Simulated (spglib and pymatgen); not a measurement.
## CaZnSiH₂O₅ structure problem

```yaml
crystal:
  lattice:
    - [2.58297, -8.05036, 0.00000]
    - [2.58297, 8.05036, 0.00000]
    - [-1.25722, 0.00000, 5.32764]
  atoms:
    - { symbol: Ca, position: [0.07650, 0.22010, 0.85560] }
    - { symbol: Ca, position: [0.22010, 0.07650, 0.35560] }
    - { symbol: Zn, position: [0.74210, 0.24150, 0.49680] }
    - { symbol: Zn, position: [0.24150, 0.74210, 0.99680] }
    - { symbol: Si, position: [0.62120, 0.34560, 0.97660] }
    - { symbol: Si, position: [0.34560, 0.62120, 0.47660] }
    - { symbol: H, position: [0.92770, 0.76190, 0.77320] }
    - { symbol: H, position: [0.76190, 0.92770, 0.27320] }
    - { symbol: H, position: [0.68780, 0.66380, 0.59860] }
    - { symbol: H, position: [0.66380, 0.68780, 0.09860] }
    - { symbol: O, position: [0.89620, 0.81320, 0.63940] }
    - { symbol: O, position: [0.81320, 0.89620, 0.13940] }
    - { symbol: O, position: [0.66830, 0.95490, 0.54310] }
    - { symbol: O, position: [0.95490, 0.66830, 0.04310] }
    - { symbol: O, position: [0.56370, 0.15050, 0.14860] }
    - { symbol: O, position: [0.15050, 0.56370, 0.64860] }
    - { symbol: O, position: [0.52490, 0.20750, 0.67800] }
    - { symbol: O, position: [0.20750, 0.52490, 0.17800] }
    - { symbol: O, position: [0.34850, 0.43890, 0.55000] }
    - { symbol: O, position: [0.43890, 0.34850, 0.05000] }
```

**Question.** Give it as an XYZ file.

**Answer.** 
```xyz
20
Lattice="2.5830 -8.0504 0.0000 2.5830 8.0504 0.0000 -1.2572 0.0000 5.3276" Properties=species:S:1:pos:R:3 pbc="T T T"
Ca    -0.3096     1.1560     4.5583
Ca     0.3190    -1.1560     1.8945
Zn     1.9160    -4.0300     2.6468
Zn     1.2874     4.0300     5.3106
Si     1.2694    -2.2187     5.2030
Si     1.8980     2.2187     2.5392
H      3.3921    -1.3347     4.1193
H      4.0207     1.3347     1.4555
H      2.7386    -0.1932     3.1891
H      3.3672     0.1932     0.5253
O      3.6115    -0.6682     3.4065
O      4.2401     0.6682     0.7427
O      3.5099     2.3072     2.8934
O      4.1385    -2.3072     0.2296
O      1.6579    -3.3264     0.7917
O      1.0293     3.3264     3.4555
O      1.0394    -2.5552     3.6121
O      1.6680     2.5552     0.9483
O      1.3424     0.7278     2.9302
O      1.9710    -0.7278     0.2664
```

The structure is the DFT-relaxed one (GGA, GGA+U or r2SCAN) of Materials Project entry mp-696853. By spglib and pymatgen, symprec 0.01 Å.
